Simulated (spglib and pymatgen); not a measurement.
Space group P4/mbm (No. 127); a = b = 8.3978 Å, c = 3.2481 Å, α = β = γ = 90.00°

| atom | site | symmetry | x | y | z |
|---|---|---|---|---|---|
| Ta | 2a | 4/m.. | 0.0000 | 0.0000 | 0.0000 |
| Ta | 4g | m.2m | 0.3249 | 0.1751 | 0.0000 |
| Co | 2c | m.mm | 0.0000 | 0.5000 | 0.5000 |
| Co | 8j | m.. | 0.0696 | 0.2204 | 0.5000 |
| B | 4g | m.2m | 0.1181 | 0.3819 | 0.0000 |

Q: Compute the powder pattern for Fe Kα radiation (λ = 1.93735 Å).

A: Simulated powder pattern, Fe Kα, λ = 1.93735 Å (kinematic, ideal powder, no thermal factors, no anomalous dispersion; the 30 strongest lines at most, above 1 %, up to 2θ = 90°):

```csv
2θ (°),d (Å),I/Imax (%),hkl
18.78,5.938,9.5,(110)
29.89,3.756,36,(210)
34.70,3.248,13,(001)
38.08,2.969,16,(220)
39.75,2.850,8.3,(111)
42.79,2.656,27,(310)
44.30,2.569,1.5,(201)
46.44,2.457,83,(211)
49.15,2.329,1.4,(320)
52.47,2.191,43,(221)
54.95,2.099,4.2,(400)
56.22,2.056,100,(311)
56.80,2.037,48,(410)
58.60,1.979,7.6,(330)
61.56,1.893,11,(321)
62.11,1.878,26,(420)
68.30,1.726,7.1,(411)
73.15,1.626,2.9,(421)
73.23,1.624,20,(002)
76.80,1.559,4.8,(520)
81.06,1.491,6.0,(212)
81.46,1.485,2.9,(440)
84.54,1.440,15,(530)
85.67,1.425,4.2,(222)
87.11,1.406,5.1,(521)
87.59,1.400,7.1,(600)
88.72,1.385,9.0,(312)
```

Coordinates from mp-1189575 of the Materials Project (computed, not measured). By spglib and pymatgen, symprec 0.01 Å.
